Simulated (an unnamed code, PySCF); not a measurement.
This PySCF input computes a CAM-B3LYP/def2-TZVPD energy:

```python
from pyscf import gto, scf, dft

mol = gto.M(
    atom='''
    F     1.52215281   -0.02449207    0.02666782
    Si    0.00000000    0.00000000    0.00000000
    F    -0.73994970    1.33066329   -0.00835788
    F    -0.78220311   -1.30617122   -0.01830993
    ''',
    basis='def2-tzvpd',
    charge=1,
    spin=0,
    verbose=4,
)

mf = dft.RKS(mol, xc='camb3lyp').density_fit(auxbasis='def2-universal-jkfit')
mf.grids.level = 3
mf.conv_tol = 1e-9
mf.max_cycle = 100
mf.max_memory = 1500
mf.kernel()
if not mf.converged:
    mf = mf.newton()
    mf.kernel(mf.make_rdm1())
mf.analyze()
```

**Question.** Write an input for the same energy in the unnamed code and say what it gives.

**Answer.** 
Input for the unnamed code:
```yaml
crystal:
  periodic: [false, false, false]
  atoms:
    - {symbol: F, position_ang: [1.52215281, -0.02449207, 0.02666782]}
    - {symbol: Si, position_ang: [0.00000000, 0.00000000, 0.00000000]}
    - {symbol: F, position_ang: [-0.73994970, 1.33066329, -0.00835788]}
    - {symbol: F, position_ang: [-0.78220311, -1.30617122, -0.01830993]}
basis:
  gaussian:
    orbitals: def2-TZVPD
hamiltonian:
  xc: {name: CAM-B3LYP}
total_charge: 1
output: {forces: true}
```
It gives -588.92274 Eh, and PySCF -588.92280 Eh, a difference of 0.06 mEh, from the treatment of integrals and grids.
